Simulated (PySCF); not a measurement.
Gas-phase reaction: C2F6 → 2 CF + 4 F

Method: PySCF energies (xtb for GFN2) plus ideal-gas RRHO corrections (1 bar). † marks an energy on the PBE0/def2-TZVP geometry and frequencies; other levels use their own. MP2 freezes the core. 6-31G* has spherical d functions here. Open shells (unrestricted): CF (multiplicity 2, electronic degeneracy 4), F (multiplicity 2, electronic degeneracy 6); the rest are closed-shell singlets. GFN2 has no spin-polarisation term. Spin-orbit splitting is ignored; it lowers the true energy and changes the entropy of CF, F. B3LYP is the form with VWN-RPA correlation. MP2 isn't extrapolated to the basis-set limit; its ΔH°(298 K) is 2206.9 kJ in def2-SVP and 2243.3 kJ in def2-TZVPP. The harmonic model lacks anharmonicity and excited electronic states, which grow with temperature; levels with a mode under 35 cm⁻¹ are left out. Internal rotation in C2F6 is treated as a harmonic vibration of one conformer, which makes the entropy rough.

ΔH° and ΔS° at 298 K: B3LYP/def2-TZVP† 2083 kJ, 737 J/K; BLYP/def2-TZVP† 2091 kJ, 737 J/K; GFN2-xTB 2279 kJ, 722 J/K; HF/6-31G* 1492 kJ, 742 J/K; MP2/def2-SVP† 2207 kJ, 737 J/K; PBE0/def2-QZVP† 2153 kJ, 737 J/K.

Q: With the heat capacities included, give log10 K (1 bar) at 500, 1200, 1600, 2000, 2500 K from B3LYP/def2-TZVP†, BLYP/def2-TZVP†, GFN2-xTB, HF/6-31G*, MP2/def2-SVP†, PBE0/def2-QZVP†.

A: 
```csv
T (K),B3LYP/def2-TZVP†,BLYP/def2-TZVP†,GFN2-xTB,HF/6-31G*,MP2/def2-SVP†,PBE0/def2-QZVP†
500,-179.0,-179.8,-200.2,-116.9,-191.9,-186.3
1200,-51.8,-52.1,-61.3,-25.6,-57.2,-54.8
1600,-29.2,-29.4,-36.6,-9.4,-33.2,-31.4
2000,-15.6,-15.8,-21.8,0.3,-18.9,-17.5
2500,-4.9,-5.0,-10.1,8.0,-7.4,-6.3
```
